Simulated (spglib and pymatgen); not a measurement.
# InHg3 in C222

```cif
data_Hg6In2
_chemical_formula_sum 'In2 Hg6'
_space_group_name_H-M_alt 'C222'
_space_group_IT_number 21
_space_group_name_Hall 'C 2 2'
_cell_length_a 3.77133
_cell_length_b 5.33259
_cell_length_c 11.37948
_cell_angle_alpha 90.000
_cell_angle_beta 90.000
_cell_angle_gamma 90.000
loop_
_atom_site_label
_atom_site_type_symbol
_atom_site_symmetry_multiplicity
_atom_site_Wyckoff_symbol
_atom_site_fract_x
_atom_site_fract_y
_atom_site_fract_z
_atom_site_occupancy
In1 In 2 c 0.00000 0.50000 0.50000 1
Hg1 Hg 2 a 0.00000 0.00000 0.00000 1
Hg2 Hg 4 k 0.25000 0.25000 0.74922 1
```

Question: What layers does a cut along (011) meet, and what is the surface unit cell?

Answer: Surface mesh 3.771 Å × 12.567 Å, angle 90.0°, area 47.39 Å². The stacking repeats (up to a lateral shift) every 2.414 Å. Layers (atoms within 0.1 Å grouped), per mesh:

| layer | height (Å) | atoms | gap to next (Å) |
|---|---|---|---|
| 1 | 0.00 | Hg3 In | 2.41 |

Structure: Materials Project mp-1223650, relaxed with DFT. By spglib and pymatgen, symprec 0.01 Å.
